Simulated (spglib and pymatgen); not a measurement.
Space group F-43m (No. 216); a = 9.367 Å, b = 9.367 Å, c = 9.367 Å, α = 90.00°, β = 90.00°, γ = 90.00°

```json
[
 {"atom": "Co", "site": "16e", "symmetry": ".3m", "x": "0.6256", "y": "0.6256", "z": "0.6256"},
 {"atom": "Co", "site": "4c", "symmetry": "-43m", "x": "0.2500", "y": "0.2500", "z": "0.2500"},
 {"atom": "Ni", "site": "4a", "symmetry": "-43m", "x": "0.0000", "y": "0.0000", "z": "0.0000"},
 {"atom": "S", "site": "16e", "symmetry": ".3m", "x": "0.8650", "y": "0.8650", "z": "0.8650"},
 {"atom": "S", "site": "16e", "symmetry": ".3m", "x": "0.3858", "y": "0.3858", "z": "0.3858"}
]
```

**Question.** Compute the powder pattern for Cu Kα radiation (λ = 1.54184 Å).

**Answer.** Simulated powder pattern, Cu Kα, λ = 1.54184 Å (kinematic, ideal powder, no thermal factors, no anomalous dispersion; the 30 strongest lines at most, above 1 %, up to 2θ = 90°):

| 2θ (°) | I/Imax (%) | hkl |
|---|---|---|
| 16.39 | 16 | (111) |
| 26.92 | 32 | (220) |
| 31.68 | 100 | (311) |
| 38.44 | 48 | (400) |
| 47.56 | 11 | (422) |
| 50.64 | 48 | (511)+(333) |
| 55.49 | 83 | (440) |
| 58.27 | 2.5 | (531) |
| 62.73 | 3.9 | (620) |
| 65.32 | 11 | (533) |
| 69.53 | 8.8 | (444) |
| 71.99 | 2.8 | (551)+(711) |
| 76.03 | 6.2 | (642) |
| 78.42 | 16 | (553)+(731) |
| 82.36 | 12 | (800) |
| 88.59 | 3.3 | (822)+(660) |

Structure: Materials Project mp-1226019, relaxed with DFT. Analysis: spglib and pymatgen, 0.01 Å.
